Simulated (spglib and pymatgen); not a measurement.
**TmH2: a form to analyse**

The cell below is in an arbitrary setting: basis, origin, orientation and order of atoms are not standard.

```yaml
crystal:
  lattice:
    - [2.52925, 2.52925, 5.05850]
    - [0.00000, -2.52925, -2.52925]
    - [2.52925, 2.52925, 0.00000]
  atoms:
    - { symbol: H, position: [0.55677, 0.67956, 0.52904] }
    - { symbol: H, position: [0.05677, 0.67956, 0.02904] }
    - { symbol: Tm, position: [0.30677, 0.67956, 0.27904] }
```

Task: Find the space group, the conventional cell and the occupied Wyckoff positions.

Result: Cubic, point group m-3m, Pearson symbol cF12, fluorite structure; the primitive cell holds 3 atoms. Sites, in one of the equivalent choices of origin:

Space group Fm-3m (No. 225); a = 5.059 Å, b = 5.059 Å, c = 5.059 Å, α = 90.00°, β = 90.00°, γ = 90.00°

```tsv
atom	site	symmetry	x	y	z
Tm	4a	m-3m	0.0000	0.0000	0.0000
H	8c	-43m	0.2500	0.2500	0.2500
```

Structure: Materials Project mp-24727, relaxed with DFT. Worked out with spglib and pymatgen to 0.01 Å.
